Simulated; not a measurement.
Input and output of a self-consistent single point for NiSi2 (I4mm, 3 atoms in the cell) (unnamed code).

Method of the run: PBE (plane waves, PAW; the unnamed code).

```
NiSi2
1.0
    0.00000     2.69688     2.69688
    2.69688     0.00000     2.69688
    2.69688     2.69688     0.00000
Si Ni
2 1
Cartesian
  1.34844   1.34844   1.34844
  4.04533   4.04533   4.04533
  0.00000   0.00000   0.05000
```

Reference input (self-consistent single point, DFT, PBE, plane waves, default PAW files): basis.ecutwfc = 30.9 Ry; kpoints.mp_grid.grid = 11 11 11; hamiltonian.xc = pbe; hamiltonian.pseudopotentials = {kind: paw} (the program's default PAW files); scf.occupations.method = gaussian; scf.occupations.width = 0.0073 Ry. This run's input differs from it in these lines:

Input for the unnamed code:
```diff
@@ -12,3 +12,3 @@
 kpoints:
-  mp_grid: { grid: [11, 11, 11] }
+  mp_grid: { grid: [17, 17, 17] }
 hamiltonian:
@@ -17,3 +17,3 @@
 scf:
-  occupations: { method: gaussian, width: 0.0073 Ry }
+  occupations: { method: gaussian, width: 0.0015 Ry }
 output:
```

The program printed (abridged):

```
SCF iter   1: F=—  HF=-7112.378185 eV  |F-HF|=—  |Δ(HF+E_count)|=         —  Δρ=1.09e-2  dr2=3.35e-2  ethr=1.77e-3  ⟨swp⟩=5.9  Hψ=37170  notcnv=0
all-band conjugate gradients solve this SCF's bands
preconditioner: auto → Kerker (q_TF=auto, 2.548 Å⁻¹)
SCF iter   2: F=—  HF=-7112.375437 eV  |F-HF|=—  |Δ(HF+E_count)|=   2.75e-3  Δρ=3.10e-3  dr2=3.59e-3  ethr=1.29e-4  ⟨swp⟩=2.0  Hψ=11691  notcnv=0  defer=40
   [... lines left out ...]
SCF iter   4: F=—  HF=-7112.375078 eV  |F-HF|=—  |Δ(HF+E_count)|=   9.49e-6  Δρ=3.02e-4  dr2=3.58e-5  ethr=1.55e-6  ⟨swp⟩=2.6  Hψ=10729  notcnv=0  defer=40
SCF iter   5: F=—  HF=-7112.375089 eV  |F-HF|=—  |Δ(HF+E_count)|=   1.17e-5  Δρ=8.82e-5  dr2=4.72e-6  ethr=1.38e-7  ⟨swp⟩=2.1  Hψ=8671  notcnv=0  defer=40
SCF iter   6: F=—  HF=-7112.375092 eV  |F-HF|=—  |Δ(HF+E_count)|=   2.83e-6  Δρ=2.39e-5  dr2=4.03e-7  ethr=1.82e-8  ⟨swp⟩=2.2  Hψ=10092  notcnv=0  defer=40
SCF iter   7: F=-7112.375092 eV  HF=-7112.375092 eV  |F-HF|=4.46e-8  |Δ(HF+E_count)|=   9.22e-8  Δρ=1.27e-5  dr2=6.01e-8  ethr=3.85e-10  ⟨swp⟩=6.0  Hψ=32435  notcnv=0
SCF 1 converged in 7 iterations: F = -7112.375092 eV  dr2 = 6.01e-8
Free energy (F): -7112.375092 eV
Internal energy: -7112.374892 eV  (E = F + TS)
E sigma→0 (E₀):  -7112.374992 eV
Entropy (-TS):   -0.000200 eV (-0.067 meV/atom)
Fermi energy:    13.407997 eV
--- Forces (eV/Å), atoms counted from 1 ---
  atom   1  Si     0.00000000    -0.00000000     0.25932938
  atom   2  Si     0.00000000     0.00000000     0.25932938
  atom   3  Ni     0.00000000     0.00000000    -0.51868230
--- Stress (GPa, compression-positive) ---
        4.753932       0.000000       0.000000
        0.000000       4.753932       0.000000
        0.000000       0.000000       4.598171
  P = ⅓ Tr σ = 4.7020 GPa (47.020 kbar)
  The stress holds the Pulay correction. Without it, at fixed plane waves, as pw.x and ABINIT print it: P = 4.6548 GPa
```

The run converged in 7 iterations. Against the reference run the free energy is nearly the same (within 1 meV/atom), the pressure goes from 4.59 to 4.70 GPa and the largest force moves little (0.520 to 0.519 eV/Å).

The starting cell has typed, rounded lattice constants, without a prior relaxation at this level. Its lattice was rescaled by up to half a per cent. One atom was moved a little off its site on purpose. Spin polarisation is off. With a pressure of about 5 GPa the cell is away from its equilibrium volume at this level. The unnamed code's pressure includes its estimate of the finite-basis (Pulay) stress.
